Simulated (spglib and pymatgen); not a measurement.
```cif
data_Cd2Pr
_chemical_formula_sum 'Pr1 Cd2'
_space_group_name_H-M_alt 'P6/mmm'
_space_group_IT_number 191
_space_group_name_Hall '-P 6 2'
_cell_length_a 5.06234
_cell_length_b 5.06234
_cell_length_c 3.52218
_cell_angle_alpha 90.000
_cell_angle_beta 90.000
_cell_angle_gamma 120.000
loop_
_atom_site_label
_atom_site_type_symbol
_atom_site_symmetry_multiplicity
_atom_site_Wyckoff_symbol
_atom_site_fract_x
_atom_site_fract_y
_atom_site_fract_z
_atom_site_occupancy
Pr1 Pr 1 a 0.00000 0.00000 0.00000 1
Cd1 Cd 2 d 0.33333 0.66667 0.50000 1
```

Task: Decompose the zone-centre vibrations into irreducible representations and say which are IR or Raman active.

Result: Point group 6/mmm, 3 atoms in the primitive cell, 9 modes. Γ = B1g + E2g + 2A2u + 2E1u. Acoustic: A2u + E1u. IR active: A2u + E1u. Raman active: E2g. Silent: B1g. (Labels as in phonopy's character tables, standard setting.)

The structure is the DFT-relaxed one (GGA, GGA+U or r2SCAN) of Materials Project entry mp-2324. By spglib and pymatgen, symprec 0.01 Å.
